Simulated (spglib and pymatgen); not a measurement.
Total pair distribution g(r) of the ideal crystal, all pairs weighted alike, broadened by a Gaussian of σ = 0.08 Å:

```
r (Å)  g(r)
-----  ----
2.0    0.00
2.1    0.15
2.2    1.60
2.3    3.66
2.4    1.82
2.5    0.48
2.6    0.49
2.7    1.03
2.8    1.16
2.9    0.71
3.0    2.01
3.1    2.87
3.2    2.14
3.3    0.58
3.4    0.04
3.5    0.04
3.6    0.45
3.7    1.09
3.8    1.18
3.9    1.65
4.0    0.83
4.1    0.24
4.2    0.83
4.3    0.96
4.4    0.65
4.5    1.74
4.6    1.71
4.7    0.67
4.8    0.16
4.9    0.43
5.0    1.57
5.1    1.23
5.2    0.23
5.3    0.30
5.4    0.88
5.5    1.11
5.6    1.11
5.7    2.20
5.8    2.10
5.9    0.82
6.0    0.75
```

Q: Which structure gives this pair distribution?
A) HoCoGe, Pnma (No. 62), a = 6.8556 Å, b = 4.2165 Å, c = 7.0604 Å, α = β = γ = 90.00°
B) Ho2SiGe, Amm2 (No. 38), a = 3.8637 Å, b = 4.2451 Å, c = 10.5422 Å, α = β = γ = 90.00°
C) Ho(CoGe)2, I4/mmm (No. 139), a = b = 3.9109 Å, c = 10.0261 Å, α = β = γ = 90.00°
D) Ho2CoGe2, C2/m (No. 12), a = 10.3366 Å, b = 4.1515 Å, c = 10.0979 Å, α = γ = 90.00°, β = 117.39°

A: C, Ho(CoGe)2, I4/mmm (No. 139), a = b = 3.9109 Å, c = 10.0261 Å, α = β = γ = 90.00°

Other candidates: Ho2CoGe2, DFT-relaxed, Materials Project mp-1080818; Ho2SiGe, DFT-relaxed, Materials Project mp-1223968; HoCoGe, DFT-relaxed, Materials Project mp-1095599.

The structure is the DFT-relaxed one (GGA, GGA+U or r2SCAN) of Materials Project entry mp-4415. (spglib and pymatgen; tolerance 0.01 Å.)
